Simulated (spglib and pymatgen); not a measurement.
Simulated powder pattern, Cu Kα, λ = 1.54184 Å (kinematic, ideal powder, no thermal factors, no anomalous dispersion; the 14 strongest lines at most, above 1 %, up to 2θ = 90°):

```json
[
 {"2θ (°)": "24.64", "I/Imax (%)": "100"},
 {"2θ (°)": "25.01", "I/Imax (%)": "95"},
 {"2θ (°)": "25.53", "I/Imax (%)": "35"},
 {"2θ (°)": "26.75", "I/Imax (%)": "31"},
 {"2θ (°)": "28.67", "I/Imax (%)": "43"},
 {"2θ (°)": "28.74", "I/Imax (%)": "45"},
 {"2θ (°)": "32.26", "I/Imax (%)": "40"},
 {"2θ (°)": "32.70", "I/Imax (%)": "48"},
 {"2θ (°)": "33.90", "I/Imax (%)": "54"},
 {"2θ (°)": "35.15", "I/Imax (%)": "58"},
 {"2θ (°)": "41.10", "I/Imax (%)": "28"},
 {"2θ (°)": "43.02", "I/Imax (%)": "44"},
 {"2θ (°)": "48.46", "I/Imax (%)": "35"},
 {"2θ (°)": "48.92", "I/Imax (%)": "28"}
]
```

Q: Pick the candidate that matches the pattern.
(A) ErAgS2, I4₁/amd, origin choice 1 (No. 141), a = b = 5.3857 Å, c = 11.8385 Å, α = β = γ = 90.00°
(B) MnCd2S3, Cm (No. 8), a = 15.1857 Å, b = 4.1336 Å, c = 9.8062 Å, α = γ = 90.00°, β = 105.11°
(C) MnCd4S5, R3m, hexagonal axes (No. 160), a = b = 4.1648 Å, c = 50.8098 Å, α = β = 90.00°, γ = 120.00°
(D) Er4MnS7, Cm (No. 8), a = 12.4246 Å, b = 3.7567 Å, c = 11.3672 Å, α = γ = 90.00°, β = 104.98°

A: D, Er4MnS7, Cm (No. 8), a = 12.4246 Å, b = 3.7567 Å, c = 11.3672 Å, α = γ = 90.00°, β = 104.98°

Other candidates: MnCd2S3, DFT-relaxed, Materials Project mp-1221703; ErAgS2, DFT-relaxed, Materials Project mp-36029; MnCd4S5, DFT-relaxed, Materials Project mp-1221678.

Coordinates from mp-1225601 of the Materials Project (computed, not measured). (spglib and pymatgen; tolerance 0.01 Å.)
